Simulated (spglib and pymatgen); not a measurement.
Space group I4/mcm (No. 140); a = 9.711 Å, b = 9.711 Å, c = 15.111 Å, α = 90.00°, β = 90.00°, γ = 90.00°

```json
[
 {"atom": "Cs", "site": "4a", "symmetry": "422", "x": "0.0000", "y": "0.0000", "z": "0.2500"},
 {"atom": "Cs", "site": "8h", "symmetry": "m.2m", "x": "0.1618", "y": "0.3382", "z": "0.0000"},
 {"atom": "Co", "site": "4b", "symmetry": "-42m", "x": "0.0000", "y": "0.5000", "z": "0.2500"},
 {"atom": "Br", "site": "16l", "symmetry": "..m", "x": "0.3592", "y": "0.1408", "z": "0.1567"},
 {"atom": "Br", "site": "4c", "symmetry": "4/m..", "x": "0.0000", "y": "0.0000", "z": "0.0000"}
]
```

Q: Which reflections appear in the electron diffraction pattern down [100]?

A: one of each Friedel pair, out to 0.53 1/Å (kinematic intensities, thin crystal, no double diffraction; above 0.5 % of the strongest):

```json
[
 {"hkl": "002", "g (1/Å)": "0.132", "d (Å)": "7.556", "I (%)": "1.7"},
 {"hkl": "020", "g (1/Å)": "0.206", "d (Å)": "4.855", "I (%)": "11"},
 {"hkl": "022", "g (1/Å)": "0.245", "d (Å)": "4.085", "I (%)": "40"},
 {"hkl": "0 2 -2", "g (1/Å)": "0.245", "d (Å)": "4.085", "I (%)": "40"},
 {"hkl": "004", "g (1/Å)": "0.265", "d (Å)": "3.778", "I (%)": "81"},
 {"hkl": "024", "g (1/Å)": "0.335", "d (Å)": "2.982", "I (%)": "28"},
 {"hkl": "0 2 -4", "g (1/Å)": "0.335", "d (Å)": "2.982", "I (%)": "28"},
 {"hkl": "006", "g (1/Å)": "0.397", "d (Å)": "2.519", "I (%)": "100"},
 {"hkl": "040", "g (1/Å)": "0.412", "d (Å)": "2.428", "I (%)": "15"},
 {"hkl": "042", "g (1/Å)": "0.433", "d (Å)": "2.311", "I (%)": "9.3"},
 {"hkl": "0 4 -2", "g (1/Å)": "0.433", "d (Å)": "2.311", "I (%)": "9.3"},
 {"hkl": "026", "g (1/Å)": "0.447", "d (Å)": "2.236", "I (%)": "33"},
 {"hkl": "0 2 -6", "g (1/Å)": "0.447", "d (Å)": "2.236", "I (%)": "33"},
 {"hkl": "044", "g (1/Å)": "0.490", "d (Å)": "2.042", "I (%)": "39"},
 {"hkl": "0 4 -4", "g (1/Å)": "0.490", "d (Å)": "2.042", "I (%)": "39"},
 {"hkl": "008", "g (1/Å)": "0.529", "d (Å)": "1.889", "I (%)": "81"}
]
```

Coordinates from mp-29287 of the Materials Project (computed, not measured). Analysis: spglib and pymatgen, 0.01 Å.
